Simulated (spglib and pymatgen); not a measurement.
```cif
data_In3Mg3Pr3
_chemical_formula_sum 'Pr3 Mg3 In3'
_space_group_name_H-M_alt 'P-62m'
_space_group_IT_number 189
_space_group_name_Hall 'P -6 -2'
_cell_length_a 7.74522
_cell_length_b 7.74522
_cell_length_c 4.79746
_cell_angle_alpha 90.000
_cell_angle_beta 90.000
_cell_angle_gamma 120.000
loop_
_atom_site_label
_atom_site_type_symbol
_atom_site_symmetry_multiplicity
_atom_site_Wyckoff_symbol
_atom_site_fract_x
_atom_site_fract_y
_atom_site_fract_z
_atom_site_occupancy
Pr1 Pr 3 f 0.00000 0.57130 0.00000 1
Mg1 Mg 3 g 0.75894 0.75894 0.50000 1
In1 In 2 d 0.33333 0.66667 0.50000 1
In2 In 1 a 0.00000 0.00000 0.00000 1
```

Problem. List the strongest reflections for Mo Kα radiation (λ = 0.71073 Å).

Solution. Simulated powder pattern, Mo Kα, λ = 0.71073 Å (kinematic, ideal powder, no thermal factors, no anomalous dispersion; the 30 strongest lines at most, above 1 %, up to 2θ = 45°):

```csv
2θ (°),d (Å),I/Imax (%),hkl
6.07,6.708,8.1,(1 0 -1 0)
8.50,4.797,9.4,(0001)
10.53,3.873,21,(1 1 -2 0)
12.16,3.354,21,(2 0 -2 0)
13.55,3.013,56,(1 1 -2 1)
14.86,2.749,100,(2 0 -2 1)
16.12,2.535,16,(2 1 -3 0)
17.04,2.399,25,(0002)
18.24,2.241,19,(2 1 -3 1)
18.29,2.236,17,(3 0 -3 0)
20.07,2.039,8.1,(1 1 -2 2)
20.99,1.951,10,(2 0 -2 2)
21.15,1.936,13,(2 2 -4 0)
22.02,1.860,14,(3 1 -4 0)
23.54,1.742,12,(2 1 -3 2)
23.65,1.734,20,(3 1 -4 1)
25.10,1.636,14,(3 0 -3 2)
27.28,1.507,13,(2 2 -4 2)
27.82,1.478,7.6,(1 1 -2 3)
27.98,1.470,14,(3 1 -4 2)
28.07,1.465,18,(3 2 -5 1)
28.10,1.464,6.5,(4 1 -5 0)
28.50,1.443,16,(2 0 -2 3)
29.41,1.400,7.5,(4 1 -5 1)
31.93,1.292,8.8,(5 0 -5 1)
33.05,1.249,7.7,(4 1 -5 2)
34.08,1.213,6.5,(3 1 -4 3)
37.38,1.109,7.0,(3 2 -5 3)
38.64,1.074,7.4,(5 2 -7 0)
42.51,0.980,11,(5 2 -7 2)
```

Coordinates from mp-1205949 of the Materials Project (computed, not measured). (spglib and pymatgen; tolerance 0.01 Å.)
